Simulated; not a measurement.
**ZrSeS (1T monolayer): converging the G0W0 gap**

How do accuracy and time trade against each other in G0W0 on ZrSeS (1T monolayer)?

Main program and level: unnamed code; G0W0 on PBE, plane waves, PAW; PAW set soft_1.

## (1) Set-up

The cell holds 3 atoms: 1 Zr, 1 S and 1 Se. Its edges and angles: a = 3.707 Å, b = 3.707 Å, c = 29.300 Å, α = 90.0°, β = 90.0°, γ = 120.0°. Vacuum lies along c.

The structure was relaxed with PBE-D3(BJ). The runs that relaxed it are not among those shown. The Coulomb interaction is cut off across the vacuum.

## (2) 207 empty bands, screening to 41 eV

Now the one-shot GW correction: screening in the RPA, then the self-energy of the levels asked for. This step takes PAW set soft_1 files.

The input, input.yaml:

```yaml
crystal:
  lattice:
    - [3.707457017, 0.0, 0.0]
    - [-1.8537285085, 3.2107519602, 0.0]
    - [0.0, 0.0, 29.3]
  atoms:
    - { symbol: Zr, position: [0.0, 0.0, 0.5041733839] }
    - { symbol: S, position: [0.3333333333, 0.6666666667, 0.5518575121] }
    - { symbol: Se, position: [0.6666666667, 0.3333333333, 0.4481424879] }
  periodic: [true, true, false]
kpoints:
  mp_grid: { grid: [6, 6, 1] }
hamiltonian:
  xc: pbe
  pseudopotentials: { kind: paw, paw: { folder: soft_1 } }
scf:
  occupations: { method: fixed }
gw:
  n_empty_bands: 207
  ecut_chi: 41
  qp_bands: [v2, c2]
  qp_kpoints: band_edges
  screening: { model: contour_deformation }
```

Launch:

```
$ dft run input.yaml --threads 4 --pin off --max-ram 17510MiB --backend cpu --events-out ev --progress --plain --runs-dir out
```

Numbers of over 12 decimals in the logs are rounded to 6 here.

What it wrote:

```text
Engine: dft, aarch64-unknown-linux-gnu
Pseudopotentials: kind: paw
Pseudopotential: Zr, paw, valence charge 12, recommended cutoff 420 eV (normal), soft_1/Zr.paw
Pseudopotential: S, paw, valence charge 6, recommended cutoff 420 eV (normal), soft_1/S.paw
Pseudopotential: Se, paw, valence charge 16, recommended cutoff 420 eV (normal), soft_1/Se.paw
Functional definition: PBE
  parameter kappa = 0.804
  parameter beta = 0.066725
  exchange = pbe_x(kappa = kappa, mu = beta*pi^2/3)
  correlation = pbe_c(beta = beta)
Crystal: 3 atoms, lattice volume = 348.779 Å³
Basis set: ecut = 420 eV, 6865 PW (Γ)
Bands: 21, of which v1, the nominal top of the filled ones, is band 17 counted from 1 (16 counted from 0)
Symmetry: 6 space group operations
Space group: P3m1 (ITA 156), of the structure as read, at distance tolerance 7.0e-5 Å
k-points: 7 of 36 (time reversal used)
Non-local potential: Zr, projectors of the file, l = 0: 3, l = 1: 2, l = 2: 2, l = 3: 1
Non-local potential: S, projectors of the file, l = 0: 2, l = 1: 2, l = 2: 1
Non-local potential: Se, projectors of the file, l = 0: 2, l = 1: 2, l = 2: 3, l = 3: 1
PAW form: soft (Blöchl's): semilocal exchange-correlation on the pseudo side does not see the compensation charge
PAW one-centre angular grid: Zr, 590 points (default); XC on 64 Gauss nodes
PAW one-centre angular grid: S, 110 points (default); XC on 64 Gauss nodes
PAW one-centre angular grid: Se, 590 points (default); XC on 64 Gauss nodes
Initial density: superposition of atomic densities (neutral atoms: chi_scale 0, normalization atom)
Initial wavefunctions: pseudopotential atomic-orbital guess
Functional: x = pbe(κ = 0.804, μ = 0.219515), c = pbe(β = 0.066725)
SCF iter   1: F=—  HF=-10560.030429 eV  |F-HF|=—  |Δ(HF+E_count)|=         —  Δρ=2.03e-2  dr2=2.29e0  ethr=3.10e-3  ⟨swp⟩=7.1  Hψ=821  notcnv=0  defer=14
preconditioner: auto → none  [insulator: Δε(μ)=1.306 eV  Ē_g=8.249 eV  n_scr=16 (ndim 8)  ℏωp=8.0 eV  f_vac=0.759  ε∞_Penn≈1.9]
SCF iter   2: F=—  HF=-10559.501000 eV  |F-HF|=—  |Δ(HF+E_count)|=   5.29e-1  Δρ=1.09e-2  dr2=7.91e-1  ethr=3.10e-3  ⟨swp⟩=4.6  Hψ=418  notcnv=0  defer=14
SCF iter   3: F=—  HF=-10559.440317 eV  |F-HF|=—  |Δ(HF+E_count)|=   6.07e-2  Δρ=6.49e-3  dr2=4.45e-1  ethr=2.33e-3  ⟨swp⟩=4.1  Hψ=301  notcnv=0  defer=13
SCF iter   4: F=—  HF=-10559.382841 eV  |F-HF|=—  |Δ(HF+E_count)|=   5.75e-2  Δρ=3.67e-3  dr2=1.18e-1  ethr=1.31e-3  ⟨swp⟩=3.3  Hψ=239  notcnv=0  defer=14
SCF iter   5: F=—  HF=-10559.386264 eV  |F-HF|=—  |Δ(HF+E_count)|=   3.42e-3  Δρ=2.54e-3  dr2=1.63e-1  ethr=3.48e-4  ⟨swp⟩=3.6  Hψ=262  notcnv=0  defer=14
SCF iter   6: F=—  HF=-10559.375502 eV  |F-HF|=—  |Δ(HF+E_count)|=   1.08e-2  Δρ=1.43e-3  dr2=4.44e-2  ethr=3.48e-4  ⟨swp⟩=2.0  Hψ=207  notcnv=0  defer=14
SCF iter   7: F=—  HF=-10559.371898 eV  |F-HF|=—  |Δ(HF+E_count)|=   3.60e-3  Δρ=4.57e-4  dr2=3.62e-3  ethr=1.30e-4  ⟨swp⟩=2.7  Hψ=216  notcnv=0  defer=14
SCF iter   8: F=—  HF=-10559.371852 eV  |F-HF|=—  |Δ(HF+E_count)|=   4.63e-5  Δρ=9.06e-5  dr2=4.10e-5  ethr=1.07e-5  ⟨swp⟩=3.1  Hψ=256  notcnv=0  defer=14
SCF iter   9: F=—  HF=-10559.371864 eV  |F-HF|=—  |Δ(HF+E_count)|=   1.27e-5  Δρ=6.10e-5  dr2=4.54e-5  ethr=1.21e-7  ⟨swp⟩=3.9  Hψ=338  notcnv=0  defer=14
SCF iter  10: F=—  HF=-10559.371855 eV  |F-HF|=—  |Δ(HF+E_count)|=   9.07e-6  Δρ=7.34e-6  dr2=4.86e-7  ethr=1.21e-7  ⟨swp⟩=3.1  Hψ=241  notcnv=0  defer=14
SCF iter  11: F=-10559.371855 eV  HF=-10559.371855 eV  |F-HF|=8.04e-8  |Δ(HF+E_count)|=   1.11e-7  Δρ=2.74e-6  dr2=8.12e-8  ethr=2.94e-10  ⟨swp⟩=13.4  Hψ=921  notcnv=0
SCF 1 converged in 11 iterations: F = -10559.371855 eV  dr2 = 8.12e-8
  greatest PAW one-centre occupation: 1.000 electrons in one spin orbital (limit 2), on the Se atom at site 2 (counted from 0), in its partial waves of l = 2
NSCF: frozen V_eff on 7 k-points
G₀W₀ screening: q 1/7
[... further progress lines ...]
SCF converged after 11 iterations
Free energy (F): -10559.371855 eV
Harris-Foulkes:  -10559.371855 eV  (|F-HF|=8.04e-8)
Internal energy: -10559.371855 eV  (E = F + TS)
E sigma→0 (E₀):  -10559.371855 eV
Fermi energy:    -5.796312 eV
--- Per-component energies (eV) ---
  E_band       = -1003.311937
  E_kinetic    = 532.107471
  E_local      = -55188.615108  (includes V_loc(G=0)·N_el)
  E_nonlocal   = -247.324509
  E_hartree    = 27274.302570
  E_xc         = -329.538251
  E_vxc        = -356.811765  (∫ρ·V_xc dr)
  E_paw        = -5701.834041  (= ΣΔE_a)
  E_vpaw       = -291.269516  (= ΣTr[D̂ρ^β])
  E_aug_tail   = -0.000399  (compensation charges beyond the density's cutoff)
  E_ewald      = 23101.530413
  E_smearing   = -0.000000  (= −TS)
  E_closure    = -0.000000  (closes the sum)
  Σ components = -10559.371855   (vs F -10559.371855, Δ=0.00e0)
--- Band table (eV; the first three rows and the last of 7) ---
  k-point 0: bands = [... 13 lower, -8.6673, -7.0037, -5.7963, -5.7963, -4.5615, -4.5615, -3.7977, -1.0681]
  k-point 1: bands = [... 13 lower, -8.5487, -7.3789, -6.5609, -6.4263, -4.5761, -3.8021, -3.3786, -1.8839]
  k-point 2: bands = [... 13 lower, -8.5238, -8.4688, -6.9523, -6.8211, -4.9842, -3.1445, -2.8988, -1.1832]
  k-point 6: bands = [... 13 lower, -9.1770, -8.0535, -7.8328, -7.7638, -3.8010, -3.3116, -3.0545, -1.1837]
--- G₀W₀: contour deformation, 7 samples at zero and on the imaginary axis and 2 off it, 36 q-points, 207 empty bands' worth ---
  eigenvalues of the whole cell's RPA ε∞ on this k-mesh (on a slab, of 1 + 4πα/V) = 1.1633, 4.7089, 4.7089; static W/v taken at q = 0 is 0.431871
  gw.qp_kpoints: band_edges: 6 of 7 stored k-points solved, in 1 pass; an edge of the gap read off the rows below is read off those points alone
    valence top: of the k-points left out ik 5 came nearest to being solved in a further pass, in band 17 (counted from 1, as in the quasiparticle table): it holds the edge there only if its correction is more favourable than any solved in that band by at least 1.455 eV; those differ by 0.219 eV
    conduction bottom: of the k-points left out ik 5 came nearest to being solved in a further pass, in band 18 (counted from 1, as in the quasiparticle table): it holds the edge there only if its correction is more favourable than any solved in that band by at least 0.778 eV; those differ by 0.131 eV
    ik  band        ε_KS         Σx   Σc(E_QP)       V_xc       Z   E_QP_lin       E_QP  E_QP is
     0    16     -5.7963   -17.6052     1.7661   -15.7667  0.7030    -5.8689    -5.8687  root
     0    17     -5.7963   -17.6052     1.7661   -15.7667  0.7030    -5.8689    -5.8687  root
     0    18     -4.5615   -10.4963    -4.5636   -15.9370  0.6920    -3.6180    -3.6844  root
     0    19     -4.5615   -10.4963    -4.5636   -15.9370  0.6920    -3.6180    -3.6844  root
     1    16     -6.5609   -17.0708     2.2389   -14.6176  0.6890    -6.7779    -6.7751  root
     1    17     -6.4263   -16.9989     1.5754   -15.3444  0.6940    -6.5058    -6.5054  root
     1    18     -4.5761   -10.2987    -4.3043   -15.4196  0.6926    -3.7052    -3.7596  root
     1    19     -3.8021   -11.0263    -4.5982   -16.4799  0.6755    -2.8806    -2.9467  root
     2    16     -6.9523   -17.3340     2.3983   -14.7194  0.6793    -7.1715    -7.1685  root
     2    17     -6.8211   -17.3384     2.0347   -15.1435  0.6883    -6.9829    -6.9814  root
     2    18     -4.9842    -9.9621    -4.0011   -14.7198  0.6980    -4.1846    -4.2276  root
     2    19     -3.1445   -10.8859    -5.3706   -17.1795  0.6579    -2.1492    -2.2214  root
     3    16     -7.3026   -17.2585     2.5527   -14.4392  0.6721    -7.5738    -7.5693  root
     3    17     -6.8182   -17.5965     2.2561   -15.1451  0.6890    -7.0157    -7.0135  root
     3    18     -5.1548   -10.1106    -3.8357   -14.6926  0.6990    -4.3700    -4.4086  root
     3    19     -2.9257   -11.0795    -5.7749   -17.8323  0.6569    -1.8503    -1.9479  root
     4    16     -7.3720   -16.9481     2.0143   -14.8040  0.6724    -7.5034    -7.5019  root
     4    17     -6.6305   -17.5202     2.3320   -14.9892  0.6868    -6.8319    -6.8296  root
     4    18     -4.2534   -10.1301    -4.5891   -15.5360  0.6829    -3.3798    -3.4367  root
     4    19     -3.8280   -10.5007    -4.3009   -15.5946  0.6791    -2.9828    -3.0351  root
     6    16     -7.8328   -17.5228     2.5836   -14.7560  0.6500    -8.0192    -8.0160  root
     6    17     -7.7638   -17.4385     2.8699   -14.2767  0.6631    -8.0619    -8.0555  root
     6    18     -3.8010    -9.9911    -5.1498   -16.0038  0.6760    -2.8705    -2.9382  root
     6    19     -3.3116   -10.7309    -4.9664   -16.5672  0.6644    -2.3718    -2.4417  root
```

Run time: 1.8 min. Hardware: 4 threads of Arm Neoverse N1, shared host; peak memory 2 GiB; 6.9 min of CPU time.

This step gave:

| Item | Value |
| --- | --- |
| bands summed | 224 |
| plane waves in the screening matrix | 181 |
| q-points in the mesh | 36 |
| G0W0 gap on the mesh | 1.460 eV |
| k of the valence top | 0, 0, 0 |
| k of the conduction bottom | 0, -0.5, 0 |
| starting gap on the mesh | 0.6416 eV |
| Z at the valence top | 0.7030 |
| Z at the conduction bottom | 0.6990 |
| least direct G0W0 gap on the computed points | 2.184 eV |

The gap on the mesh goes from 0.64 eV to 1.46 eV, a correction of +0.82 eV. Between the two edge states, bare exchange in place of the xc potential would open the gap by 6.42 eV, and correlation takes back 5.60 eV.

## (3) 514 empty bands, screening to 75 eV

Bands and screening cutoff are moved together, since each hides the error of the other.

input.yaml, as its differences from that of step 2:

```diff
@@ -17,5 +17,6 @@
   occupations: { method: fixed }
+  convergence: { dr2_threshold: 1.0e-10 }
 gw:
-  n_empty_bands: 207
-  ecut_chi: 41
+  n_empty_bands: 514
+  ecut_chi: 75.0
   qp_bands: [v2, c2]
```

What it wrote:

```text
[...]
Crystal: 3 atoms, lattice volume = 348.779 Å³
Basis set: ecut = 420 eV, 6865 PW (Γ)
Bands: 21, of which v1, the nominal top of the filled ones, is band 17 counted from 1 (16 counted from 0)
[... 1 set-up line left out ...]
[...]
k-points: 7 of 36 (time reversal used)
[...]
SCF iter   1: F=—  HF=-10560.030429 eV  |F-HF|=—  |Δ(HF+E_count)|=         —  Δρ=2.03e-2  dr2=2.29e0  ethr=3.10e-3  ⟨swp⟩=7.1  Hψ=821  notcnv=0  defer=14
[...]
SCF iter  15: F=-10559.371855 eV  HF=-10559.371855 eV  |F-HF|=6.18e-11  |Δ(HF+E_count)|=  7.28e-12  Δρ=3.70e-8  dr2=9.75e-12  ethr=1.00e-12  ⟨swp⟩=11.0  Hψ=745  notcnv=0
SCF 1 converged in 15 iterations: F = -10559.371855 eV  dr2 = 9.75e-12
[...]
NSCF: frozen V_eff on 7 k-points
G₀W₀ screening: q 1/7
[... further progress lines ...]
SCF converged after 15 iterations
Free energy (F): -10559.371855 eV
[...]
Internal energy: -10559.371855 eV  (E = F + TS)
E sigma→0 (E₀):  -10559.371855 eV
Fermi energy:    -5.796232 eV
[...]
--- Band table (eV; the first three rows and the last of 7) ---
  k-point 0: bands = [... 13 lower, -8.6672, -7.0036, -5.7962, -5.7962, -4.5615, -4.5615, -3.7976, -1.0681]
  k-point 1: bands = [... 13 lower, -8.5486, -7.3789, -6.5608, -6.4262, -4.5761, -3.8020, -3.3785, -1.8839]
  k-point 2: bands = [... 13 lower, -8.5238, -8.4687, -6.9522, -6.8211, -4.9842, -3.1445, -2.8988, -1.1832]
  k-point 6: bands = [... 13 lower, -9.1769, -8.0534, -7.8328, -7.7637, -3.8009, -3.3116, -3.0544, -1.1837]
[...]
bands read: the sum over 531 bands ends inside a degenerate multiplet in 1 slot, whose members it reads at an even weight; the widest, k=0: bands 531 to 532 (counted from 1) at 1/2 each
[...]
0    16     -5.7962   -17.6052     1.4773   -15.7667  0.6958    -6.1648    -6.1573  root
     0    17     -5.7962   -17.6052     1.4773   -15.7667  0.6958    -6.1648    -6.1573  root
     0    18     -4.5615   -10.4963    -4.7881   -15.9370  0.6866    -3.8765    -3.9089  root
     0    19     -4.5615   -10.4963    -4.7881   -15.9370  0.6866    -3.8765    -3.9089  root
     1    16     -6.5608   -17.0707     1.9989   -14.6175  0.6821    -7.0292    -7.0151  root
     1    17     -6.4262   -16.9989     1.3121   -15.3444  0.6875    -6.7754    -6.7685  root
     1    18     -4.5761   -10.2988    -4.5250   -15.4196  0.6874    -3.9537    -3.9802  root
     1    19     -3.8020   -11.0264    -4.8398   -16.4799  0.6702    -3.1586    -3.1883  root
[...]
6    16     -7.8328   -17.5228     2.3646   -14.7560  0.6430    -8.2497    -8.2349  root
     6    17     -7.7637   -17.4385     2.6664   -14.2767  0.6564    -8.2787    -8.2591  root
     6    18     -3.8009    -9.9912    -5.3725   -16.0038  0.6719    -3.1275    -3.1607  root
     6    19     -3.3116   -10.7309    -5.2062   -16.5672  0.6582    -2.6487    -2.6815  root
```

Run time: 10 min. Hardware: 4 threads; peak memory 5.6 GiB.

This step gave:

```yaml
bands_summed: 531
plane_waves_in_the_screening_matrix: 539
q_points_in_the_mesh: 36
g0w0_gap_on_the_mesh: 1.540 eV
k_of_the_valence_top: 0, 0, 0
k_of_the_conduction_bottom: 0, -0.5, 0
starting_gap_on_the_mesh: 0.6415 eV
z_at_the_valence_top: 0.6958
z_at_the_conduction_bottom: 0.6940
least_direct_g0w0_gap_on_the_computed_points: 2.248 eV
```

Against the run with 6×6×1 mesh, 207 empty bands, screening to 41 eV, PAW set soft_1 files, the gap moves by +0.08 eV.

## (4) Side by side

Times are wall times on 4 threads of Arm Neoverse N1, shared host, good to a factor of about two.

```csv
mesh,files,frequency,bands summed,cutoff (eV),start (eV),G0W0 (eV),time,host memory (GiB)
6×6×1,PAW set soft_1,contour deformation,224,41,0.642,1.460,1.8 min,2.0
6×6×1,PAW set soft_1,contour deformation,531,75,0.642,1.540,10 min,5.6
```

The parts of the quasiparticle energy at the two band edges (eV; QP = start + Σx + Σc − Vxc):

```csv
run,edge,start,Σx,Σc,Vxc,Z,QP
224 bands,valence top,-5.80,-17.61,1.77,-15.77,0.70,-5.87
224 bands,conduction bottom,-5.15,-10.11,-3.84,-14.69,0.70,-4.41
531 bands,valence top,-5.80,-17.61,1.48,-15.77,0.70,-6.16
531 bands,conduction bottom,-5.15,-10.11,-4.04,-14.69,0.69,-4.62
```

## (5) Summary of results

```yaml
224_bands_41_ev: 1.460 eV
531_bands_75_ev: 1.540 eV
estimated_limit_in_bands_and_cutoff: 1.60 eV
mesh_and_start: 6×6×1, PBE
```

In words: A line in one over the bands through the two rungs gives 1.60 eV, +0.06 eV from the top rung; with two points alone it is an unchecked estimate. The rungs stand 0.14 eV (224 bands) and 0.06 eV (531 bands) from it. From 224 to 531 bands the gap moves by +0.08 eV while the time grows 5.6-fold. Σc changes by −0.29 eV at the valence top and −0.21 eV at the conduction bottom, so the levels themselves move more than the gap between them. The mesh in the plane is coarse for a sheet; gap and any exciton binding can still move on denser ones. The many-body steps are scalar-relativistic: spin-orbit coupling is not in them.

[Paths, hosts, dates, memory and timing lines, banners, echoed tables and standing remarks are left out of the program output.]

[Logs are printed without paths, hosts, clocks, repeated set-up lines and the standing remarks that a program may print on its own settings, such as how far it seeks lower states.]

[Runs of the session that timed out or met a known fault of the program may be left out.]

[Cells called generated may have been cut or substituted from an entry of the Crystallography Open Database or the Materials Project.]

[Hosts, paths, dates, database ids (printed as entryN), source tags and the programs' standing remarks are cut or masked in the printed files.]
